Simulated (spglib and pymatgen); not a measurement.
**Ag2BrNO3: a form to analyse**

```cif
data_Ag8Br4N4O12
_chemical_formula_sum 'Ag8 Br4 N4 O12'
_space_group_name_H-M_alt 'Pnma'
_space_group_IT_number 62
_space_group_name_Hall '-P 2ac 2n'
_cell_length_a 6.90573
_cell_length_b 5.15686
_cell_length_c 13.26076
_cell_angle_alpha 90.000
_cell_angle_beta 90.000
_cell_angle_gamma 90.000
loop_
_space_group_symop_operation_xyz
  'x, y, z'
  '-x, -y, -z'
  '-x+1/2, -y, z+1/2'
  'x+1/2, y, -z+1/2'
  'x+1/2, -y+1/2, -z+1/2'
  '-x+1/2, y+1/2, z+1/2'
  '-x, y+1/2, -z'
  'x, -y+1/2, z'
loop_
_atom_site_label
_atom_site_type_symbol
_atom_site_symmetry_multiplicity
_atom_site_Wyckoff_symbol
_atom_site_fract_x
_atom_site_fract_y
_atom_site_fract_z
_atom_site_occupancy
Ag1 Ag 4 c 0.14589 0.75000 0.25468 1
Ag2 Ag 4 c 0.24786 0.25000 0.03125 1
Br1 Br 4 c 0.11199 0.25000 0.59176 1
N1 N 4 c 0.35632 0.25000 0.35230 1
O1 O 4 c 0.21323 0.25000 0.29263 1
O2 O 8 d 0.42967 0.03695 0.38242 1
```

### Question
Compute the powder pattern for neutron radiation (λ = 1.5401 Å).

### Answer
Simulated powder pattern, neutron, λ = 1.5401 Å (kinematic, ideal powder, no thermal factors, coherent scattering alone; the 30 strongest lines at most, above 1 %, up to 2θ = 90°):

| 2θ (°) | d (Å) | I/Imax (%) | hkl |
|---|---|---|---|
| 14.45 | 6.125 | 30 | (101) |
| 18.44 | 4.806 | 18 | (011) |
| 18.53 | 4.783 | 34 | (102) |
| 23.87 | 3.723 | 24 | (103) |
| 25.37 | 3.507 | 71 | (112) |
| 29.56 | 3.018 | 100 | (113) |
| 29.86 | 2.989 | 44 | (104) |
| 32.88 | 2.721 | 86 | (203) |
| 34.01 | 2.633 | 21 | (212) |
| 34.75 | 2.578 | 36 | (020) |
| 37.57 | 2.391 | 23 | (204) |
| 42.95 | 2.103 | 30 | (205) |
| 43.54 | 2.076 | 33 | (311) |
| 43.77 | 2.066 | 35 | (220) |
| 46.46 | 1.952 | 49 | (124) |
| 48.59 | 1.872 | 17 | (223) |
| 51.32 | 1.778 | 22 | (017) |
| 59.13 | 1.561 | 21 | (133) |
| 67.11 | 1.393 | 39 | (415) |
| 73.35 | 1.289 | 32 | (040) |
| 74.44 | 1.273 | 28 | (037) |
| 74.49 | 1.272 | 20 | (327) |
| 75.49 | 1.258 | 19 | (129) |
| 79.54 | 1.204 | 33 | (2 1 10) |
| 80.04 | 1.197 | 18 | (522) |
| 80.43 | 1.193 | 34 | (328) |
| 81.16 | 1.184 | 19 | (144) |
| 82.74 | 1.165 | 31 | (243) |
| 88.16 | 1.107 | 26 | (435) |
| 88.95 | 1.099 | 17 | (245) |

The structure is the DFT-relaxed one (GGA, GGA+U or r2SCAN) of Materials Project entry mp-556345. (spglib and pymatgen; tolerance 0.01 Å.)
